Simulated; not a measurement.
System: interstitial H in KCaF3 (Pnma) (charge state +1). Calculation: PBE, PAW (plane waves to 420 eV).

Cell of 80 host sites held at the relaxed PBE lattice; the Γ point alone; Fermi-Dirac width 0.01 eV, spin-restricted; finite-size errors left in. No zero-point or tunnelling terms. The charge state is imposed; whether it is stable for some Fermi level was not computed. Sites that were not tried may lie lower.

Image 2 of the converged band (a concerted move, in which H travels most), 0.37 eV above the start, with the true forces in eV/Å:

```xyz
81
Lattice="12.618 0.000 0.000 0.000 8.829 0.000 0.000 0.000 12.407" Properties=species:S:1:pos:R:3:forces:R:3 pbc="T T T"
K      0.373     2.092     2.565    0.0055    0.0364    0.0705
K      0.258     2.198     9.347    0.0013    0.0027   -0.0036
K      6.554     2.159     2.996   -0.0144   -0.0050   -0.0012
K      6.516     2.189     9.273   -0.0022   -0.0014    0.0029
K      6.063     6.595     3.161   -0.0100   -0.0001    0.0002
K      6.064     6.627     9.374   -0.0010    0.0016   -0.0006
K     12.438     6.593     3.069    0.0428    0.0074   -0.0082
K     12.360     6.621     9.529    0.0029   -0.0019   -0.0098
K      3.118     6.701     6.183   -0.0114   -0.0107   -0.0224
K      2.985     6.626    12.381   -0.0032    0.0030    0.0031
K      9.120     6.632     6.108   -0.0176    0.0252    0.0196
K      9.218     6.646    12.374    0.0047    0.0033   -0.0034
K      3.457     2.188     0.057   -0.0037    0.0008    0.0088
K      3.475     2.244     6.243   -0.0006   -0.0012   -0.0099
K      9.646     2.181     0.026    0.0072   -0.0060   -0.0071
K      9.507     2.219     6.288   -0.0136   -0.0316    0.0220
Ca     0.005    -0.054    -0.055   -0.0019    0.0104    0.0046
Ca     0.012     0.014     6.196   -0.0101    0.0145   -0.0130
Ca     6.326    -0.022    -0.016    0.0004   -0.0023    0.0024
Ca     6.307     0.010     6.177   -0.0022    0.0020   -0.0008
Ca     3.153    -0.036     3.089   -0.0036    0.0045    0.0003
Ca     3.146     0.030     9.275   -0.0029    0.0002    0.0018
Ca     9.491    -0.035     3.109    0.0072    0.0021    0.0021
Ca     9.480     0.016     9.256    0.0033   -0.0015    0.0088
Ca     3.101     4.364     3.131    0.0008    0.0227    0.0100
Ca     3.180     4.410     9.330    0.0127    0.0014    0.0131
Ca     9.472     4.368     3.081   -0.0306   -0.0134   -0.0588
Ca     9.453     4.443     9.314    0.0139    0.0016   -0.0048
Ca     0.000     4.407    -0.021    0.0059    0.0002   -0.0003
Ca     0.105     4.668     6.439    0.1444   -0.0433   -0.0471
Ca     6.312     4.413     0.021   -0.0083    0.0014   -0.0094
Ca     6.297     4.415     6.201    0.0030   -0.0016    0.0040
F      1.819     4.004     1.287    0.0032    0.0040   -0.0050
F      1.843     3.984     7.533    0.0348   -0.0264    0.0198
F      8.126     4.014     1.336   -0.0044   -0.0099   -0.0108
F      8.121     4.113     7.513    0.0091    0.0022   -0.0067
F      4.437     4.737     4.928    0.0284    0.0017   -0.0003
F      4.508     4.793    11.113    0.0040    0.0047    0.0035
F     11.025     4.465     4.879    0.1728   -0.2937   -0.1205
F     10.798     4.812    11.102    0.0017   -0.0033   -0.0047
F      1.192     4.625     4.446    0.2019    0.2355    0.0503
F      1.311     4.733    10.575   -0.0018   -0.0042   -0.0078
F      7.721     4.811     4.459    0.0342    0.0056    0.0103
F      7.662     4.830    10.640    0.0083    0.0001   -0.0023
F      4.949     4.038     1.824    0.0160    0.0030   -0.0017
F      4.971     4.018     7.992    0.0103    0.0012    0.0055
F     11.308     4.039     1.806   -0.0160    0.0018   -0.0125
F     11.311     4.016     8.011    0.0090    0.0216   -0.0497
F      4.960     0.322     1.769    0.0041    0.0031   -0.0012
F      4.923     0.403     7.925    0.0002    0.0008    0.0004
F     11.286     0.250     1.753    0.0013    0.0028    0.0033
F     11.236     0.605     7.859   -0.0070   -0.0010    0.0015
F      1.328     8.430     4.425    0.0014    0.0183    0.0020
F      1.309     8.502    10.540    0.0000    0.0016   -0.0020
F      7.681     8.406     4.421    0.0058   -0.0028    0.0058
F      7.692     8.434    10.605    0.0008    0.0023    0.0004
F      4.523     8.469     4.847    0.0033    0.0000   -0.0022
F      4.520     8.460    11.049    0.0020   -0.0005   -0.0038
F     10.843     8.396     4.916   -0.0077   -0.0312    0.0033
F     10.835     8.433    11.021   -0.0019    0.0000    0.0029
F      1.847     0.302     1.246    0.0016   -0.0006    0.0011
F      1.776     0.564     7.476   -0.0019    0.0031    0.0013
F      8.145     0.331     1.315    0.0016   -0.0015   -0.0001
F      8.096     0.345     7.507   -0.0036   -0.0109    0.0001
F      6.222     2.216     5.664    0.0100   -0.0004   -0.0001
F      6.180     2.199    11.936    0.0032    0.0012    0.0007
F     12.309     2.426     5.163    0.0274    0.0293   -0.0311
F     12.429     2.178    12.015   -0.0038    0.0006   -0.0061
F      0.223     6.595     0.437   -0.0023   -0.0007   -0.0055
F      0.293     6.765     6.890   -0.0156   -0.0077   -0.0080
F      6.475     6.612     0.532    0.0086    0.0005    0.0014
F      6.378     6.627     6.683    0.0062   -0.0008   -0.0003
F      3.219     6.572     2.672    0.0256    0.0164   -0.0177
F      3.311     6.631     8.806    0.0002   -0.0023   -0.0045
F      9.699     6.570     2.673    0.0099   -0.0170    0.0188
F      9.734     6.639     8.708   -0.0071   -0.0004   -0.0008
F      2.929     2.157     3.586    0.0132    0.0042   -0.0054
F      3.014     2.213     9.850    0.0070   -0.0018    0.0067
F      9.321     2.175     3.619    0.0025    0.0019    0.0074
F      9.264     2.223     9.783    0.0041    0.0016   -0.0090
H     -0.708     3.267     4.778   -0.7191    0.0264    0.1997
```
